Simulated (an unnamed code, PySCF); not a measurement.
CH$_{5}$BrO$_{2}$Sn (SMILES [CH3][Sn]([OH])([OH])[Br]), singlet, at a GFN2-xTB geometry (such geometries of metal compounds can be far from the true shape) (all electrons, no relativity), with bond 8-1 at 2.4 times its length. Base run: CASSCF(4,6)/STO-3G in PySCF.

The PySCF input:
```python
from pyscf import gto, scf, mcscf
import numpy

mol = gto.Mole()
mol.atom = '''
    C     2.435569   -0.170136   -0.561193
    Sn    0.281449    0.136292   -0.528566
    O    -0.758212   -0.828827   -1.904850
    O    -0.139638    1.996619   -0.939349
    Br   -0.795433   -0.426446    1.642926
    H     2.894944    0.746673   -0.214056
    H     2.717765   -0.381002   -1.585039
    H     3.030330   -2.159899    1.004512
    H    -1.104181   -1.691683   -1.680768
    H    -0.854825    2.114706   -1.564675
'''
mol.basis = 'sto-3g'
mol.charge = 0
mol.spin = 0
mol.verbose = 4
mol.build()

mf = scf.RHF(mol)
mf.kernel()
mc = mcscf.CASSCF(mf, 6, 4)
mc.fix_spin_(ss=0.0)
mc.kernel()
occ = numpy.linalg.eigvalsh(mc.fcisolver.make_rdm1(mc.ci, mc.ncas, mc.nelecas))[::-1]
ss = mc.fcisolver.spin_square(mc.ci, mc.ncas, mc.nelecas)[0]
print('natural occupations', occ.round(4), ' <S^2>', round(ss, 4))
```

Programs used: unnamed code, PySCF; a row that names a program was run with it.

The base run was repeated with changes; each row names its change, and settings that it needs were set with it.

```csv
change,ΔE vs base (kcal/mol),natural occupations,<S^2> of the state,outcome
base,0.000,1.97 1.31 0.69 0.03 0.00 0.00,0.00,converged
orbitals = fixed (CASCI),18.23,2.00 1.32 0.68 0.00 0.00 0.00,0.00,converged
start = MP2 natural orbitals,-0.479,1.97 1.32 0.68 0.03 0.00 0.00,0.00,converged
solver = newton,0.000,1.97 1.31 0.69 0.03 0.00 0.00,0.00,converged
correction = SC-NEVPT2,-79.0,1.97 1.31 0.69 0.03 0.00 0.00,0.00,converged
code = unnamed,-0.470,-,-,converged
state_average = 2 states,13.31,-,-,converged
orbitals = fixed (CASCI); correction = SC-NEVPT2,-75.4,2.00 1.32 0.68 0.00 0.00 0.00,0.00,converged
"active space = 8 electrons, 6 orbitals",-,-,-,not converged
"active space = 2 electrons, 2 orbitals",10.66,1.31 0.69,0.00,converged
"active space = 8 electrons, 9 orbitals",-20.87,1.98 1.97 1.96 1.32 0.68 0.04 0.03 0.02 0.00,0.00,converged
```

Active orbitals are taken around the Fermi level unless the row says otherwise; CASSCF can end in different local minima, and two programs can end on different orbitals. State-averaged rows give the lowest state.
